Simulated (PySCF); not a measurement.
Gas-phase reaction: GaH3 + 3 F → GaF3 + 3 H

Computed with PySCF and rigid-rotor harmonic-oscillator thermochemistry at 1 bar. † marks an energy on the PBE0/def2-TZVP geometry and frequencies; other levels use their own. CCSD(T) freezes the core. 6-31G* has spherical d functions here. Open shells (unrestricted): F (multiplicity 2, electronic degeneracy 6), H (multiplicity 2); the rest are closed-shell singlets. Spin-orbit splitting is ignored; it lowers the true energy and changes the entropy of F. Ga: all electrons, no relativistic terms. GaH3: computed as isolated molecules; such fragments, hydroxides, amides, oligomers or adducts are transient or little studied in the gas. CCSD(T) isn't extrapolated to the basis-set limit; its ΔH°(298 K) is -567.7 kJ in def2-SVP and -589.0 kJ in def2-TZVPP. The harmonic model lacks anharmonicity and excited electronic states, which grow with temperature; levels with a mode under 35 cm⁻¹ are left out.

ΔH° and ΔS° at 298 K: BLYP/def2-TZVP† -617 kJ, -63 J/K; CCSD(T)/def2-SVP† -568 kJ, -63 J/K; HF/6-31G* -350 kJ, -66 J/K; M06-2X/def2-TZVP† -644 kJ, -63 J/K.

**Question.** With the heat capacities included, give log10 K (1 bar) at 500, 600, 1000, 1600, 2500 K from BLYP/def2-TZVP†, CCSD(T)/def2-SVP†, HF/6-31G*, M06-2X/def2-TZVP†.

**Answer.** 
| T (K) | BLYP/def2-TZVP† | CCSD(T)/def2-SVP† | HF/6-31G* | M06-2X/def2-TZVP† |
|---|---|---|---|---|
| 500 | 61.3 | 56.1 | 33.3 | 64.1 |
| 600 | 50.6 | 46.4 | 27.3 | 53.0 |
| 1000 | 29.5 | 26.9 | 15.4 | 30.9 |
| 1600 | 17.7 | 16.1 | 8.9 | 18.6 |
| 2500 | 10.7 | 9.7 | 5.0 | 11.3 |
